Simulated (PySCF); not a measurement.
A family of related molecules: binary hydrides. Isolated molecules, 0 K electronic values unless said otherwise. Strings in code marks are SMILES.

Calculation: PBE-D3(BJ)/def2-TZVP // PBE0-D3(BJ)/def2-TZVP run with PySCF. All candidates: neutral, multiplicity 1. Delta-SCF ions had no search for a lower state. 

The vertical ionisation energy (Delta-SCF) comes out as 7.36 eV. The HOMO comes out as -4.25 eV and the HOMO–LUMO gap is 2.42 eV.

Q: Identify which member has these values.
(A) `[BeH2]`
(B) `C`
(C) `O`
(D) `[NaH]`

A: D, `[NaH]`. The others give `C`: 13.95 eV, -9.44 eV, 10.36 eV; `[BeH2]`: 11.59 eV, -7.46 eV, 5.88 eV; `O`: 12.69 eV, -6.98 eV, 6.95 eV
